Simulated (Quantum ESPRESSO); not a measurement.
# Habitual settings against a tight run: MnCo (P1, 2 atoms in the cell)

Self-consistent single point.

```
CELL_PARAMETERS angstrom
      2.85360     0.00000     0.00000
      0.00000     2.85360     0.00000
      0.00000     0.00000     2.85360
ATOMIC_POSITIONS crystal
  Mn 0.99708 0.00051 0.01873
  Co 0.50292 0.49949 0.48127
```
Moments meant for the start (each program seeds them in its own way; μB, in the order of the atoms Mn Co): 4.0 3.0.

Method of the run: LDA (PZ), GBRV 1.5 ultrasoft (LDA) pseudopotentials (plane waves; Quantum ESPRESSO).

Base settings: ecutwfc = 50 Ry; ecutrho = 400 Ry; occupations = smearing; smearing = gaussian; degauss = 0.0073499 Ry; nspin = 2; potentials = {Mn: mn_lda_v1.5.uspp.F.UPF, Co: co_lda_v1.2.uspp.F.UPF}; K_POINTS = automatic 8 8 8 1 1 1; conv_thr = 1e-10 Ry; mixing_beta = 0.3.

Tight run (finer mesh or higher cutoff; not a proven limit): ecutwfc: 50 Ry → 70 Ry; ecutrho: 400 Ry → 560 Ry; conv_thr: 1e-10 Ry → 7.3e-11 Ry; K_POINTS: automatic 8 8 8 1 1 1 → automatic 11 11 11 1 1 1. It gave Fermi level (on the code's own zero) 17.38 eV; pressure -16.84 GPa; largest force (vector length) 0.623 eV/Å; size of the cell's spin moment 4.03 μB; site moments (μB, in the program's spheres or projections) Mn 2.61, Co 1.33.

Quick runs, as changes from the base:
- A: the base itself
- B: ecutwfc: 50 Ry → 30 Ry; ecutrho: 400 Ry → 240 Ry; pseudopotentials: {Mn: mn_lda_v1.5.uspp.F.UPF, Co: co_lda_v1.2.uspp.F.UPF} → {Mn: mn_pbesol_v1.5.uspp.F.UPF, Co: co_pbesol_v1.2.uspp.F.UPF}; K_POINTS: automatic 8 8 8 1 1 1 → automatic 6 6 6 1 1 1 [PBEsol]…
- C: ecutwfc: 50 Ry → 40 Ry; ecutrho: 400 Ry → 320 Ry; smearing: gaussian → marzari-vanderbilt; degauss: 0.0073499 Ry → 0.0147 Ry; K_POINTS: automatic 8 8 8 1 1 1 → automatic 6 6 6 1 1 1
- D: ecutwfc: 50 Ry → 25 Ry; ecutrho: 400 Ry → 200 Ry; K_POINTS: automatic 8 8 8 1 1 1 → automatic 4 4 4 1 1 1
- E: ecutwfc: 50 Ry → 35 Ry; ecutrho: 400 Ry → 280 Ry; K_POINTS: automatic 8 8 8 1 1 1 → automatic 4 4 4 1 1 1

Energies are extrapolated to zero smearing width, which holds to low order in the width alone (under cold and Methfessel-Paxton smearing the free energy itself is taken).

Dashes: energy of B, another energy zero; time of D, under 30 s.

† marks runs with another functional, U, potentials or spin treatment: their distance from the tight run is not a convergence error alone.

The count of work is k-points × plane waves × bands × iterations; it is no time. Core times come from one kind of shared machine and are given to one figure; runs under 30 s give none.

The starting cell comes from a database of computed structures (which also holds hypothetical and non-ambient phases and stackings), without a prior relaxation at this level. Its atoms were displaced at random from the sites of space group no. 221. The magnetic order is the one reached from the typed start; others were not searched systematically. In the base run, with a pressure of about -17 GPa the cell is away from its equilibrium volume at this level.

| run | energy less tight (meV/atom) | pressure less tight (GPa) | largest miss in a force vector (eV/Å) | size of the net moment less tight (μB/atom) | count of work / tight | core time / tight (rough) |
|---|---|---|---|---|---|---|
| A | 5.8 | -0.24 | 0.003 | -0.01 | 0.27 | 0.2 |
| B† | – | -47.37 | 0.100 | -0.02 | 0.048 | 0.05 |
| C | 16.3 | 0.17 | 0.058 | -0.03 | 0.074 | 0.08 |
| D | 3514.8 | -301.49 | 0.399 | -0.02 | 0.011 | – |
| E | 21.6 | -5.67 | 0.019 | -0.02 | 0.018 | 0.03 |

Among the runs at the tight run's level, the energy misses run from 5.8 to 3514.8 meV/atom.

Left out of this page: 1 run of the series outside the window shown, repeating another row's setting, or not comparable.
